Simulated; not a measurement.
# S on Fe(110): change of the work function, part 3 of 5

Wanted: Δφ(θ) for S/Fe(110), starting from the longbridge site.

Plane-wave DFT, RPBE, built-in PAW (the session's first sound run).

So far, work function, upper face (eV): step 2 (the clean slab) 4.58; step 3 (17 atoms, coverage 0.25 ML, cell 2x2) 5.03.

## (4) The covered slab, k-mesh 7×7×1, coverage 0.5 ML

System of this step: Fe8S (S/Fe(110)). The cell holds 18 atoms: 16 Fe and 2 S. Cell: a = 4.971 Å, b = 4.971 Å, c = 26.134 Å, α = 90.0°, β = 90.0°, γ = 70.5°. Vacuum lies along c.

Another coverage, to see how the dipoles act on each other as their distance changes.

input.yaml reads:

```yaml
crystal:
  lattice:
    - [4.058792924, -2.87, 0.0]
    - [4.058792924, 2.87, 0.0]
    - [0.0, 0.0, 26.1336229622]
  atoms:
    - { symbol: Fe, position: [0.0, 0.0, 0.3443839384], spin: 2.7 }
    - { symbol: Fe, position: [0.25, 0.25, 0.4220385546], spin: 2.49 }
    - { symbol: Fe, position: [0.0, 0.0, 0.500591365], spin: 2.48 }
    - { symbol: Fe, position: [0.25, 0.25, 0.5778205614], spin: 2.69 }
    - { symbol: Fe, position: [0.0, 0.5, 0.3443839384], spin: 2.7 }
    - { symbol: Fe, position: [0.25, 0.75, 0.4220385546], spin: 2.49 }
    - { symbol: Fe, position: [0.0, 0.5, 0.500591365], spin: 2.48 }
    - { symbol: Fe, position: [0.25, 0.75, 0.5778205614], spin: 2.69 }
    - { symbol: Fe, position: [0.5, 0.0, 0.3443839384], spin: 2.7 }
    - { symbol: Fe, position: [0.75, 0.25, 0.4220385546], spin: 2.49 }
    - { symbol: Fe, position: [0.5, 0.0, 0.500591365], spin: 2.48 }
    - { symbol: Fe, position: [0.75, 0.25, 0.5778205614], spin: 2.69 }
    - { symbol: Fe, position: [0.5, 0.5, 0.3443839384], spin: 2.7 }
    - { symbol: Fe, position: [0.75, 0.75, 0.4220385546], spin: 2.49 }
    - { symbol: Fe, position: [0.5, 0.5, 0.500591365], spin: 2.48 }
    - { symbol: Fe, position: [0.75, 0.75, 0.5778205614], spin: 2.69 }
    - { symbol: S, position: [0.0, 0.0, 0.6556160616] }
    - { symbol: S, position: [0.5, 0.5, 0.6556160616] }
magnetization:
  spin_polarized: true
kpoints:
  mp_grid: { grid: [7, 7, 1] }
hamiltonian:
  xc: rpbe
scf:
  occupations: { method: fermi_dirac, width: 0.1 }
  convergence: { dr2_threshold: 1.0e-08 }
efield:
  axis: 3
  dipole_correction: true
  ramp_position: 0.97
  ramp_width: 0.06
relax:
  f_tol: 0.02
  max_steps: 60
  constraints: [{ sites: [0, 1, 4, 5, 8, 9, 12, 13] }]
output:
  bader: true
  dos: { projected: true, e_range: [-8, 4] }
  write_potential: true
  write_density: true
  volumetric_format: npy
```

Started as:

```sh
dft run input.yaml --threads 4 --pin off --max-ram 12288MiB --backend cpu --events-out ev --progress --plain --runs-dir out
```

Numbers of over 12 decimals in the logs are rounded to 6 here.

The program printed:

```text
[...]
Crystal: 18 atoms, lattice volume = 608.847 Å³
Basis set: ecut = 420 eV, 11979 PW (Γ), exchange–correlation on 72×72×360 points (8 copies of the dense FFT grid, shifted against one another)
Bands: 186, of which v1, the nominal top of the filled ones, is band 134 counted from 1 (133 counted from 0)
Symmetry: 8 space group operations
k-points: 16 of 49
[...]
Starting moments: Σ|m| = 41.44 μB on 16 of 18 sites
[...]
SCF iter   1: F=—  HF=-73567.760893 eV  |F-HF|=—  |Δ(HF+E_count)|=         —  Δρ=3.71e-2 (↑1.51e-2 ↓3.71e-2)  dr2=5.24e1  dr2_m=1.75e0  M=39.286 μB ∫|m|=40.376 μB  β_m=1.00  ethr=3.10e-3  p=-0.000 e·Å  D=-9.64e-7 V/Å  ΔV_dip=0.00 eV  dr2_dipole=3.34e0  V_vac-E_F(+/−)=7.29/7.29 eV  ⟨swp⟩=10.2  Hψ=31348  notcnv=0  defer=279
[...]
SCF iter  18: F=-73571.945635 eV  HF=-73571.945635 eV  |F-HF|=2.84e-9  |Δ(HF+E_count)|=   5.15e-9  Δρ=4.61e-7 (↑3.56e-7 ↓4.61e-7)  dr2=5.06e-9  dr2_m=8.27e-11  M=40.916 μB ∫|m|=42.996 μB  ethr=3.73e-12  p=-0.130 e·Å  D=-3.87e-2 V/Å  ΔV_dip=1.01 eV  dr2_dipole=2.31e-11  V_vac-E_F(+/−)=5.58/4.57 eV  ⟨swp⟩=15.2  Hψ=46174  notcnv=0
SCF 1 converged in 18 iterations: F = -73571.945635 eV  dr2 = 5.06e-9
[...]
relax step   1: F+E_penalty+E_count = -73571.94563499 eV  Δ(F+E_penalty+E_count) = +0.000e0 eV  max|allowed force component| = 2.477e0 eV/Å  Δτ_max = 0.0000 Å  (18 SCF iters, accepted)
[...]
SCF iter  13: F=-73572.915161 eV  HF=-73572.915161 eV  |F-HF|=1.70e-8  |Δ(HF+E_count)|=   5.47e-8  Δρ=5.19e-7 (↑4.05e-7 ↓5.19e-7)  dr2=6.89e-9  dr2_m=3.30e-10  M=40.340 μB ∫|m|=42.504 μB  ethr=3.17e-12  p=-0.095 e·Å  D=-2.83e-2 V/Å  ΔV_dip=0.74 eV  dr2_dipole=4.01e-10  V_vac-E_F(+/−)=5.31/4.57 eV  ⟨swp⟩=12.7  Hψ=39076  notcnv=0
SCF 2 converged in 13 iterations: F = -73572.915161 eV  dr2 = 6.89e-9
relax step   2: F+E_penalty+E_count = -73572.91516126 eV  Δ(F+E_penalty+E_count) = -9.695e-1 eV  max|allowed force component| = 1.762e0 eV/Å  Δτ_max = 0.1948 Å  (13 SCF iters, accepted)
SCF iter   1: F=—  HF=-73573.385113 eV  |F-HF|=—  |Δ(HF+E_count)|=         —  Δρ=1.12e-2 (↑1.12e-2 ↓7.36e-3)  dr2=7.53e-1  dr2_m=4.14e-1  M=39.343 μB ∫|m|=41.698 μB  β_m=1.00  ethr=1.06e-3  p=-0.095 e·Å  D=-2.83e-2 V/Å  ΔV_dip=0.74 eV  dr2_dipole=2.37e-1  V_vac-E_F(+/−)=5.26/4.52 eV  ⟨swp⟩=5.7  Hψ=16551  notcnv=0  defer=610
[...]
SCF iter  14: F=-73573.311574 eV  HF=-73573.311574 eV  |F-HF|=6.46e-9  |Δ(HF+E_count)|=   3.56e-8  Δρ=4.08e-7 (↑4.08e-7 ↓3.23e-7)  dr2=4.33e-9  dr2_m=3.28e-10  M=39.396 μB ∫|m|=41.639 μB  ethr=3.73e-12  p=-0.056 e·Å  D=-1.67e-2 V/Å  ΔV_dip=0.44 eV  dr2_dipole=4.36e-12  V_vac-E_F(+/−)=5.01/4.57 eV  ⟨swp⟩=13.5  Hψ=41144  notcnv=0
SCF 3 converged in 14 iterations: F = -73573.311574 eV  dr2 = 4.33e-9
[...]
relax step   3: F+E_penalty+E_count = -73573.31157371 eV  Δ(F+E_penalty+E_count) = -3.964e-1 eV  max|allowed force component| = 7.452e-1 eV/Å  Δτ_max = 0.1948 Å  (14 SCF iters, accepted)
[...]
relax step   4: F+E_penalty+E_count = -73573.35473380 eV  Δ(F+E_penalty+E_count) = -4.316e-2 eV  max|allowed force component| = 1.895e-1 eV/Å  Δτ_max = 0.0879 Å  (13 SCF iters, accepted)
SCF iter   1: F=—  HF=-73573.356526 eV  |F-HF|=—  |Δ(HF+E_count)|=         —  Δρ=2.26e-3 (↑1.59e-3 ↓2.26e-3)  dr2=8.69e-3  dr2_m=1.69e-2  M=39.213 μB ∫|m|=41.425 μB  β_m=1.00  ethr=8.38e-5  p=-0.048 e·Å  D=-1.44e-2 V/Å  ΔV_dip=0.38 eV  dr2_dipole=6.89e-5  V_vac-E_F(+/−)=4.95/4.57 eV  ⟨swp⟩=3.4  Hψ=13617  notcnv=0  defer=615
[...]
SCF iter  12: F=-73573.365680 eV  HF=-73573.365680 eV  |F-HF|=1.75e-9  |Δ(HF+E_count)|=  6.11e-10  Δρ=4.06e-7 (↑3.04e-7 ↓4.06e-7)  dr2=3.47e-9  dr2_m=1.09e-10  M=39.240 μB ∫|m|=41.454 μB  ethr=1.73e-12  p=-0.053 e·Å  D=-1.58e-2 V/Å  ΔV_dip=0.41 eV  dr2_dipole=8.84e-11  V_vac-E_F(+/−)=4.98/4.57 eV  ⟨swp⟩=11.8  Hψ=39107  notcnv=0
SCF 5 converged in 12 iterations: F = -73573.365680 eV  dr2 = 3.47e-9
relax step   5: F+E_penalty+E_count = -73573.36567954 eV  Δ(F+E_penalty+E_count) = -1.095e-2 eV  max|allowed force component| = 1.591e-2 eV/Å  Δτ_max = 0.0347 Å  (12 SCF iters, accepted)
[...]
SCF converged after 12 iterations
Magnetization: 39.2402 μB (153.6201 up, 114.3799 down)
Absolute magnetization: 41.4562 μB (∫|ρ↑−ρ↓|, with the PAW one-centre terms)
[...]
Per-site moments (μB) at R_I (Å): [(2.708027, 1.025266), (2.503698, 1.025266), (2.465369, 1.016225), (2.692335, 1.027569), (2.694781, 1.025266), (2.490338, 1.023915), (2.526822, 1.025431), (1.746671, 0.897880), (2.694781, 1.025266), (2.490338, 1.023915), (2.526822, 1.025431), (1.746671, 0.897880), (2.708027, 1.025266), (2.503698, 1.025266), (2.465369, 1.016225), (2.692335, 1.027569), (-0.026805, 0.897880), (-0.026805, 0.897880)]
Free energy (F): -73573.365680 eV
[...]
Internal energy: -73572.818975 eV  (E = F + TS)
E sigma→0 (E₀):  -73573.092327 eV
Entropy (-TS):   -0.546704 eV (-30.372 meV/atom)
Fermi energy:    3.065024 eV
Dipole field:    D = -0.015811 V/Å  (p = -0.053198 e·Å, saw-weighted, corrected)
Work function:   Φ+ = 4.9796 eV   Φ− = 4.5664 eV
[...]
--- Forces (eV/Å), atoms counted from 1 ---
  atom   1  Fe    -0.00000000    -0.00000000    -0.00271791
  atom   2  Fe     0.00000000     0.00000000     0.11310837
  atom   3  Fe     0.00000000     0.00000000    -0.00557053
  atom   4  Fe    -0.00000000     0.00000000     0.01057163
  atom   5  Fe     0.00000000     0.00000000    -0.00471093
  atom   6  Fe     0.00000000     0.00000000    -0.12688740
  atom   7  Fe    -0.00000000     0.00000000     0.00709190
  atom   8  Fe     0.00000000     0.00000000     0.01591333
  atom   9  Fe     0.00000000    -0.00000000    -0.00471093
  atom  10  Fe     0.00000000     0.00000000    -0.12688740
  atom  11  Fe    -0.00000000     0.00000000     0.00709190
  atom  12  Fe     0.00000000     0.00000000     0.01591333
  atom  13  Fe    -0.00000000     0.00000000    -0.00271791
  atom  14  Fe     0.00000000     0.00000000     0.11310837
  atom  15  Fe     0.00000000     0.00000000    -0.00557053
  atom  16  Fe     0.00000000     0.00000000     0.01057163
  atom  17  S     -0.00000000     0.00000000    -0.00679218
  atom  18  S     -0.00000000     0.00000000    -0.00679218
  max |Σ_I F_I| component: 1.25e-5 eV/Å
--- Band table (eV; the first three rows and the last of 32) ---
  k-point 0 ↑: bands = [... 130 lower, 1.8789, 1.8823, 1.9191, 1.9328, 1.9689, 2.0040, 2.0606, 2.0681, ... 48 higher]
  k-point 1 ↑: bands = [... 130 lower, 1.8440, 1.8503, 1.8967, 1.9309, 1.9311, 1.9535, 2.0022, 2.0092, ... 48 higher]
  k-point 2 ↑: bands = [... 130 lower, 1.7926, 1.8118, 1.8457, 1.8617, 1.9000, 1.9398, 1.9460, 1.9845, ... 48 higher]
  k-point 15 ↓: bands = [... 130 lower, 4.1579, 4.1972, 4.2431, 4.2800, 4.3017, 4.4105, 4.4148, 4.4348, ... 48 higher]
--- Relaxed structure (5 steps of the walk, 5 accepted, 0 SCFs on fresh bases) ---
  F+E_penalty+E_count = -73573.36567954 eV   max|allowed force component| = 1.591e-2 eV/Å
  atoms:
    - { symbol: Fe, position: [0.0, 0.0, 0.3443839384] }
    - { symbol: Fe, position: [0.25, 0.25, 0.4220385546] }
    - { symbol: Fe, position: [0, 0, 0.499540] }
    - { symbol: Fe, position: [0.25, 0.25, 0.582543] }
    - { symbol: Fe, position: [0.0, 0.5, 0.3443839384] }
    - { symbol: Fe, position: [0.250000, 0.75, 0.4220385546] }
    - { symbol: Fe, position: [0.0, 0.5, 0.501248] }
    - { symbol: Fe, position: [0.250000, 0.75, 0.576165] }
    - { symbol: Fe, position: [0.5, 0.0, 0.3443839384] }
    - { symbol: Fe, position: [0.75, 0.250000, 0.4220385546] }
    - { symbol: Fe, position: [0.5, 0.0, 0.501248] }
    - { symbol: Fe, position: [0.75, 0.250000, 0.576165] }
    - { symbol: Fe, position: [0.5, 0.5, 0.3443839384] }
    - { symbol: Fe, position: [0.750000, 0.750000, 0.4220385546] }
    - { symbol: Fe, position: [0.5, 0.5, 0.499540] }
    - { symbol: Fe, position: [0.750000, 0.750000, 0.582543] }
    - { symbol: S, position: [0, 0, 0.638792] }
    - { symbol: S, position: [0.5, 0.5, 0.638792] }
--- Bader charges: 18 sites ---
  site symbol  charge [e]  shift [e]    m [muB]
     0     Fe     -0.0178     0.0001     2.7415
     1     Fe      0.0259     0.0001     2.4386
     2     Fe     -0.0156     0.0002     2.4103
     3     Fe      0.3663     0.0018     2.6904
     4     Fe     -0.0219     0.0001     2.7299
     5     Fe      0.0115     0.0000     2.4238
     6     Fe      0.0511     0.0001     2.4699
     7     Fe      0.1821     0.0023     1.7344
     8     Fe     -0.0219     0.0001     2.7299
     9     Fe      0.0115     0.0000     2.4238
    10     Fe      0.0511     0.0001     2.4699
    11     Fe      0.1821     0.0023     1.7344
    12     Fe     -0.0178     0.0001     2.7415
    13     Fe      0.0259     0.0001     2.4386
    14     Fe     -0.0156     0.0002     2.4103
    15     Fe      0.3663     0.0018     2.6904
    16      S     -0.5816     0.0039    -0.0187
    17      S     -0.5815     0.0039    -0.0187
  estimated error of the sums over rays = 5.2e-4 e
```

Wall time 19 min (4 threads of Arm Neoverse V1, shared host); peak memory 4.5 GiB.

The steps of the relaxation:

| step | energy less that of the first step (eV) | largest force component (eV/Å) |
| --- | --- | --- |
| 1 | 0.0000 | 2.4773 |
| 2 | -0.9695 | 1.7620 |
| 3 | -1.3659 | 0.7452 |
| 4 | -1.4091 | 0.1895 |
| 5 | -1.4200 | 0.0159 |

The run keeps the 8 symmetry operations that it works with, so distortions that break them were not tested.

The atoms that moved most (Å):

| atom | dx | dy | dz | length |
| --- | --- | --- | --- | --- |
| S18 | 0.000 | 0.000 | -0.440 | 0.440 |
| S17 | 0.000 | 0.000 | -0.440 | 0.440 |
| Fe4 | 0.000 | 0.000 | 0.123 | 0.123 |
| Fe16 | 0.000 | 0.000 | 0.123 | 0.123 |
| Fe12 | 0.000 | 0.000 | -0.043 | 0.043 |
| Fe8 | 0.000 | 0.000 | -0.043 | 0.043 |
| Fe3 | 0.000 | 0.000 | -0.027 | 0.027 |
| Fe15 | 0.000 | 0.000 | -0.027 | 0.027 |

The relaxed structure:

```xyz
18
Lattice="4.0588 -2.8700 0.0000 4.0588 2.8700 0.0000 0.0000 0.0000 26.1336" Properties=species:S:1:pos:R:3
Fe    0.0000    0.0000    9.0000
Fe    2.0294    0.0000   11.0294
Fe    0.0000    0.0000   13.0548
Fe    2.0294    0.0000   15.2240
Fe    2.0294    1.4350    9.0000
Fe    4.0588    1.4350   11.0294
Fe    2.0294    1.4350   13.0994
Fe    4.0588    1.4350   15.0573
Fe    2.0294   -1.4350    9.0000
Fe    4.0588   -1.4350   11.0294
Fe    2.0294   -1.4350   13.0994
Fe    4.0588   -1.4350   15.0573
Fe    4.0588    0.0000    9.0000
Fe    6.0882    0.0000   11.0294
Fe    4.0588    0.0000   13.0548
Fe    6.0882    0.0000   15.2240
S     0.0000    0.0000   16.6939
S     4.0588    0.0000   16.6939
```

Numbers from this step:

| Property | Result |
| --- | --- |
| energy at zero smearing | -73573.0923 eV |
| total moment | 39.24 μB |
| work function, upper face | 4.980 eV |
| work function, lower face | 4.566 eV |
| dipole along the normal | -0.05320 e·Å |
| step between the vacuum levels | 0.4132 eV |

The density of states has structure finer than the step of the table below, so its rows give means over 0.5 eV, whole bins alone (the curve runs from -8 to 1.98 eV). Peaks (eV: height): total -3.13: 36.3, -2.56: 35.7, -1.35: 55.7, -1.14: 62.9, -0.72: 39.3, -0.42: 34.5, 1.92: 44.5; up -3.25: 31.1, -3.19: 30.7, -3.13: 32.0, -1.65: 28.5, -1.41: 37.4, -1.35: 39.0, -1.11: 39.0; down -1.50: 17.5, -1.26: 23.3, -1.14: 24.7, -0.78: 23.7, -0.39: 20.3, 0.39: 15.0, 1.92: 41.2.

Density of states against energy, zero at the Fermi level; means over each step; values in states/eV a cell:

```
energy (eV)  total     up   down
       -7.5  0.910  0.493  0.417
       -7.0   1.03  0.536  0.499
       -6.5   2.75   1.74   1.00
       -6.0   4.72   2.61   2.11
       -5.5   6.22   4.22   2.00
       -5.0   7.31   3.95   3.36
       -4.5   13.8   10.1   3.63
       -4.0   15.3   12.0   3.32
       -3.5   20.5   15.3   5.17
       -3.0   26.7   21.5   5.17
       -2.5   28.8   20.5   8.34
       -2.0   21.2   12.0   9.18
       -1.5   40.3   27.4   12.9
       -1.0   44.5   25.1   19.4
       -0.5   28.4   13.7   14.7
        0.0   15.4   6.30   9.12
        0.5   11.4   3.76   7.63
        1.0   18.8   2.53   16.3
        1.5   24.4   3.38   21.0
```

Projected DOS per atom over height of the atomic layer and energy from the Fermi level. Layers: Fe4 Fe4 Fe4 Fe4 S2 from below.

Ten even steps from '0' (0.01 states/eV) to '9' (3.30 states/eV), each cell a mean:
```
55541
33341
21241
21111
32231
55530
79851
87981
42341
53341
54441
44441
22223
23223
11113
00013
00012
00002
00001
00000
00000
00000
```
Columns: height of the atomic layer (Å) from 9 to 16.7 (not evenly spaced); rows upwards: energy from the Fermi level (eV) from -7.96 to 1.95.

Projected DOS per atom, spin up over height of the atomic layer and energy from the Fermi level. Layers: Fe4 Fe4 Fe4 Fe4 S2 from below.

Ten even steps from '_' (0.01 states/eV) to '@' (2.12 states/eV), each cell a mean:
```
________..
__________
__________
________..
......::..
--++==::..
++@@##--..
@@##@@%%__
**::::==__
**----==..
**++++**..
++****++..
--::----..
--==--::::
..::::....
______..::
______..::
________..
________..
__________
__________
__________
```
Columns: height of the atomic layer (Å) from 9 to 16.7 (not evenly spaced); rows upwards: energy from the Fermi level (eV) from -7.96 to 1.95.

Projected DOS per atom, spin down over height of the atomic layer and energy from the Fermi level. Layers: Fe4 Fe4 Fe4 Fe4 S2 from below.

Ten even steps from '_' (0.00 states/eV) to '@' (1.78 states/eV), each cell a mean:
```
@@@@@@##..
**++++%%__
==::--##__
--....::__
++::::::__
##====--__
****++++__
--++++++..
..::----..
::------..
..::......
..........
__......==
________--
______..--
______..--
________..
________::
__________
__________
__________
__________
```
Columns: height of the atomic layer (Å) from 9 to 16.7 (not evenly spaced); rows upwards: energy from the Fermi level (eV) from -7.96 to 1.95.

Site moment by atom:

```csv
atom,site moment (μB)
Fe1,2.71
Fe2,2.50
Fe3,2.47
Fe4,2.69
Fe5,2.69
Fe6,2.49
Fe7,2.53
Fe8,1.75
Fe9,2.69
Fe10,2.49
Fe11,2.53
Fe12,1.75
Fe13,2.71
Fe14,2.50
Fe15,2.47
Fe16,2.69
S17,-0.03
S18,-0.03
```

The relaxation took 5 steps and lowered the energy by 1.4 eV; the largest force on the free atoms ends at 0.016 eV/Å.

The covered face has 4.98 eV, +0.40 eV against the clean one; the bare back face has moved by -0.02 eV, a measure of how thin the slab is.

## (5) The covered slab, k-mesh 13×13×1, coverage 1 ML

System of this step: Fe4S (S/Fe(110)). The cell holds 5 atoms: 4 Fe and 1 S. Its edges and angles: a = 2.485 Å, b = 2.485 Å, c = 26.134 Å, α = 90.0°, β = 90.0°, γ = 70.5°. Vacuum lies along c.

Another coverage, to see how the dipoles act on each other as their distance changes.

input.yaml, the sections that differ from step 4:

```yaml
crystal:
  lattice:
    - [2.029396462, -1.435, 0.0]
    - [2.029396462, 1.435, 0.0]
    - [0.0, 0.0, 26.1336229622]
  atoms:
    - { symbol: Fe, position: [0.0, 0.0, 0.3443839384], spin: 2.7 }
    - { symbol: Fe, position: [0.5, 0.5, 0.4220385546], spin: 2.49 }
    - { symbol: Fe, position: [0.0, 0.0, 0.500591365], spin: 2.48 }
    - { symbol: Fe, position: [0.5, 0.5, 0.5778205614], spin: 2.69 }
    - { symbol: S, position: [0.0, 0.0, 0.6556160616] }
kpoints:
  mp_grid: { grid: [13, 13, 1] }
relax:
  f_tol: 0.02
  max_steps: 60
  constraints: [{ sites: [0, 1] }]
output:
  bader: true
  write_potential: true
  write_density: true
  volumetric_format: npy
# magnetization, hamiltonian, scf, efield: as in step 4
```

The program printed:

```text
[...]
Crystal: 5 atoms, lattice volume = 152.212 Å³
Basis set: ecut = 420 eV, 2981 PW (Γ), exchange–correlation on 36×36×360 points (8 copies of the dense FFT grid, shifted against one another)
Bands: 49, of which v1, the nominal top of the filled ones, is band 35 counted from 1 (34 counted from 0)
[...]
--- Bader charges: 5 sites ---
  site symbol  charge [e]  shift [e]    m [muB]
     0     Fe     -0.0201     0.0001     2.7496
     1     Fe      0.0180     0.0001     2.4440
     2     Fe      0.0240     0.0000     2.4708
     3     Fe      0.2978     0.0018     2.5034
     4      S     -0.3197     0.0018     0.1136
  estimated error of the sums over rays = 3.0e-4 e
[key lines of the parts left out:]
SCF converged after 12 iterations
Magnetization: 10.2814 μB (40.1407 up, 29.8593 down)
Free energy (F): -18845.188520 eV
Fermi energy:    4.099036 eV
Dipole field:    D = 0.013311 V/Å  (p = 0.011197 e·Å, saw-weighted, corrected)
Work function:   Φ+ = 4.2179 eV   Φ− = 4.5657 eV
```

It took 2 min on 4 threads; peak memory 0.85 GiB; 8 min of CPU time.

Step by step:

| step | energy less that of the first step (eV) | largest force component (eV/Å) |
| --- | --- | --- |
| 1 | 0.0000 | 0.5277 |
| 2 | -0.0166 | 0.3606 |
| 3 | -0.0327 | 0.0546 |
| 4 | -0.0330 | 0.0087 |

Forces are held to the 4 operations that the run works with; a distortion that breaks them can't arise in this run.

The atoms that moved most (Å):

| atom | dx | dy | dz | length |
| --- | --- | --- | --- | --- |
| S5 | 0.000 | 0.000 | -0.116 | 0.116 |
| Fe4 | 0.000 | 0.000 | 0.024 | 0.024 |

The relaxation took 4 steps and lowered the energy by 0.033 eV; the largest force on the free atoms ends at 0.0087 eV/Å.

The covered face has 4.22 eV, -0.36 eV against the clean one; the bare back face has moved by -0.02 eV, a measure of how thin the slab is.

## (6) Work function against coverage

This step: plane-wave DFT, RPBE, built-in PAW; work function against coverage.

The runs are now put side by side.

Numbers from this step:

```yaml
work_function_of_the_clean_face: 4.582 eV
largest_change_of_the_work_function: 0.4434 eV
```

Table of work function of the covered face by coverage:

```csv
coverage (adsorbates/nm²),work function of the covered face (eV)
0.00,4.58
4.29,5.03
8.58,4.98
17.17,4.22
```

The dipole per adsorbate comes from the change of the cell's dipole. Coverage, by row:

| coverage (1/nm²) | coverage (ML) | work function (eV) | change (eV) | dipole per adsorbate, positive end outwards (debye) | mean height of the added atoms over the highest substrate atom (Å) |
| --- | --- | --- | --- | --- | --- |
| 4.292 | 0.25 | 5.025 | 0.4434 | -0.279 | 1.498 |
| 8.585 | 0.5 | 4.98 | 0.3979 | -0.129 | 1.47 |
| 17.17 | 1 | 4.218 | -0.3639 | 0.053 | 1.893 |

(Continued in part 4 of 5.)

[Logs are printed without paths, hosts, clocks, repeated set-up lines and the standing remarks that a program may print on its own settings, such as how far it seeks lower states.]

[Hosts, paths, dates, database ids (printed as entryN), source tags and the programs' standing remarks are cut or masked in the printed files.]

[Maps of the electrostatic potential energy from the program leave out the sawtooth potential of an applied field or a dipole correction, so their vacuum need not be flat; planar profiles and work functions include it.]
